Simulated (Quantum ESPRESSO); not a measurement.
# Quantum ESPRESSO run on Ti (P6_3/mmc, 4 atoms in the cell): self-consistent single point

Method of the run: PBE, PseudoDojo standard norm-conserving (PBE) pseudopotentials (plane waves; Quantum ESPRESSO).

Input as run:

```fortran
&CONTROL
    calculation = 'scf',
    prefix = 'scf',
    outdir = './work',
    pseudo_dir = './',
    tprnfor = .true.,
    tstress = .true.,
/
&SYSTEM
    ibrav = 4,
    celldm(1) = 5.550617200,
    celldm(3) = 3.21750631089,
    nat = 4,
    ntyp = 1,
    ecutwfc = 85,
    occupations = 'smearing',
    smearing = 'marzari-vanderbilt',
    degauss = 0.0036749,
/
&ELECTRONS
    conv_thr = 1.0e-11,
    mixing_beta = 0.4,
/
ATOMIC_SPECIES
Ti    47.8670  Ti.upf
ATOMIC_POSITIONS {crystal}
Ti    0.000000000    0.000000000    0.000000000
Ti    0.000000000    0.000000000    0.500000000
Ti    0.333333333    0.666666667    0.250000000
Ti    0.666666667    0.333333333    0.750000000
K_POINTS {automatic}
9 9 3  0 0 0
```

Output (repeated stretches shortened):

```
     G-vector sticks info
     --------------------
     sticks:   dense  smooth     PW     G-vecs:    dense   smooth      PW
     Sum         733     733    211                50457    50457    8055

     bravais-lattice index     =            4
     lattice parameter (alat)  =       5.5506  a.u.
     unit-cell volume          =     476.5120 (a.u.)^3
     number of atoms/cell      =            4
     number of atomic types    =            1
     number of electrons       =        48.00
     number of Kohn-Sham states=           29
     kinetic-energy cutoff     =      85.0000  Ry
     charge density cutoff     =     340.0000  Ry
     scf convergence threshold =      1.0E-11
     mixing beta               =       0.4000
     number of iterations used =            8  plain     mixing
     Exchange-correlation= PBE
                           (   1   4   3   4   0   0   0)

     crystal axes: (cart. coord. in units of alat)
               a(1) = (   1.000000   0.000000   0.000000 )
               a(2) = (  -0.500000   0.866025   0.000000 )
               a(3) = (   0.000000   0.000000   3.217506 )

     reciprocal axes: (cart. coord. in units 2 pi/alat)
               b(1) = (  1.000000  0.577350 -0.000000 )
               b(2) = (  0.000000  1.154701  0.000000 )
               b(3) = (  0.000000 -0.000000  0.310800 )

     ./Ti.upf
     Pseudo is Norm-conserving + core correction, Zval = 12.0
     Using radial grid of 1586 points,  6 beta functions with:

     atomic species   valence    mass     pseudopotential
     Ti               12.00    47.86700     Ti( 1.00)

     24 Sym. Ops., with inversion, found (12 have fractional translation)

   Cartesian axes

     site n.     atom                  positions (alat units)
         1        Ti     tau(   1) = (   0.0000000   0.0000000   0.0000000  )
         2        Ti     tau(   2) = (   0.0000000   0.0000000   1.6087532  )
         3        Ti     tau(   3) = (  -0.0000000   0.5773503   0.8043766  )
         4        Ti     tau(   4) = (   0.5000000   0.2886751   2.4131297  )

     number of k points=    24  Marzari-Vanderbilt smearing, width (Ry)=  0.0037
                       cart. coord. in units 2pi/alat
        k(    1) = (   0.0000000   0.0000000   0.0000000), wk =   0.0082305
        k(    2) = (   0.0000000   0.0000000   0.1035999), wk =   0.0164609
        k(    3) = (   0.0000000   0.1283001   0.0000000), wk =   0.0493827
   [... 21 lines left out ...]

     Dense  grid:    50457 G-vectors     FFT dimensions: (  36,  36, 108)

     Initial potential from superposition of free atoms

     starting charge      47.9937, renormalised to      48.0000

     Self-consistent Calculation

     iteration #  1     ecut=    85.00 Ry     beta= 0.40
     Davidson diagonalization with overlap
     ethr =  1.00E-02,  avg # of iterations =  2.9

     Threshold (ethr) on eigenvalues was too large:
     Diagonalizing with lowered threshold

     Davidson diagonalization with overlap
     ethr =  1.48E-04,  avg # of iterations =  6.7

     total energy              =    -474.80258492 Ry
     estimated scf accuracy    <       0.16815155 Ry

     iteration #  2     ecut=    85.00 Ry     beta= 0.40
     Davidson diagonalization with overlap
     ethr =  3.50E-04,  avg # of iterations =  2.0

     total energy              =    -474.80492037 Ry
     estimated scf accuracy    <       0.06133828 Ry

     iteration #  3     ecut=    85.00 Ry     beta= 0.40
     Davidson diagonalization with overlap
     ethr =  1.28E-04,  avg # of iterations =  5.8

     total energy              =    -474.78586841 Ry
     estimated scf accuracy    <       0.72613186 Ry

   [... 18 blocks of this kind left out ...]

     iteration # 22     ecut=    85.00 Ry     beta= 0.40
     Davidson diagonalization with overlap
     ethr =  1.00E-13,  avg # of iterations =  1.0

     total energy              =    -474.83000288 Ry
     estimated scf accuracy    <          1.0E-11 Ry

     iteration # 23     ecut=    85.00 Ry     beta= 0.40
     Davidson diagonalization with overlap
     ethr =  1.00E-13,  avg # of iterations =  1.0

     End of self-consistent calculation

          k = 0.0000 0.0000 0.0000 (  6311 PWs)   bands (ev):

   -43.7145 -43.6621 -43.6446 -43.5915 -20.2674 -19.9647 -19.9276 -19.6967
   -19.6967 -19.6702 -19.6702 -19.6235 -19.6235 -19.6126 -19.5966 -19.5966
     6.9968   8.7757   8.8090  10.4930  13.1554  13.1773  13.7496  13.7498
    13.8250  13.8251  13.9584  14.1156  14.1158

          k = 0.0000 0.0000 0.1036 (  6274 PWs)   bands (ev):

   -43.7065 -43.6849 -43.6216 -43.5997 -20.2251 -20.1090 -19.7802 -19.6916
   -19.6916 -19.6790 -19.6790 -19.6579 -19.6146 -19.6146 -19.6018 -19.6018
     7.2214   7.8600   9.7512  10.3410  13.0733  13.4231  13.5044  13.8144
    13.8144  13.8279  13.8879  13.8880  14.0266

   [... 22 blocks of this kind left out ...]

     the Fermi energy is    13.0886 ev

!    total energy              =    -474.83000288 Ry
     estimated scf accuracy    <          2.2E-12 Ry
     smearing contrib. (-TS)   =      -0.00026742 Ry
     internal energy E=F+TS    =    -474.82973545 Ry

     The total energy is F=E-TS. E is the sum of the following terms:
     one-electron contribution =    -164.63297626 Ry
     hartree contribution      =      97.63586600 Ry
     xc contribution           =     -69.74120258 Ry
     ewald contribution        =    -338.09142261 Ry

     convergence has been achieved in  23 iterations

     Forces acting on atoms (cartesian axes, Ry/au):

     atom    1 type  1   force =     0.00000000    0.00000000    0.00000000
   [... zero for the other atoms too ...]

     Total force =     0.000000     Total SCF correction =     0.000000

          total   stress  (Ry/bohr**3)                   (kbar)     P=       -9.62
  -0.00004216   0.00000000   0.00000000           -6.20        0.00        0.00
   0.00000000  -0.00004216  -0.00000000            0.00       -6.20       -0.00
   0.00000000  -0.00000000  -0.00011180            0.00       -0.00      -16.45

   JOB DONE.
```

The run converged in 23 iterations.

The starting cell was generated: these elements placed on a structure prototype, without a prior relaxation; it need not be a known phase or ordering of this composition. Spin polarisation is off.

Cost on one core of a shared machine: roughly 2 min.
